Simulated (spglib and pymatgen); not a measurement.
Space group C2/m (No. 12); a = 10.2972 Å, b = 3.6829 Å, c = 8.4092 Å, α = 90.00°, β = 120.07°, γ = 90.00°

```csv
atom,site,symmetry,x,y,z
Nb,4i,m,0.1523,0.0000,0.1907
Sb,4i,m,0.4051,0.0000,0.1099
Sb,4i,m,0.1487,0.0000,0.5357
```

Q: List all atoms of the conventional cell.

A: 12 atoms, in fractional coordinates:

| atom | x | y | z |
|---|---|---|---|
| Nb | 0.1523 | 0.0000 | 0.1907 |
| Nb | 0.3477 | 0.5000 | 0.8093 |
| Nb | 0.6523 | 0.5000 | 0.1907 |
| Nb | 0.8477 | 0.0000 | 0.8093 |
| Sb | 0.0949 | 0.5000 | 0.8901 |
| Sb | 0.4051 | 0.0000 | 0.1099 |
| Sb | 0.5949 | 0.0000 | 0.8901 |
| Sb | 0.9051 | 0.5000 | 0.1099 |
| Sb | 0.1487 | 0.0000 | 0.5357 |
| Sb | 0.3513 | 0.5000 | 0.4643 |
| Sb | 0.6487 | 0.5000 | 0.5357 |
| Sb | 0.8513 | 0.0000 | 0.4643 |

Structure: Materials Project mp-1969, relaxed with DFT. Analysis: spglib and pymatgen, 0.01 Å.
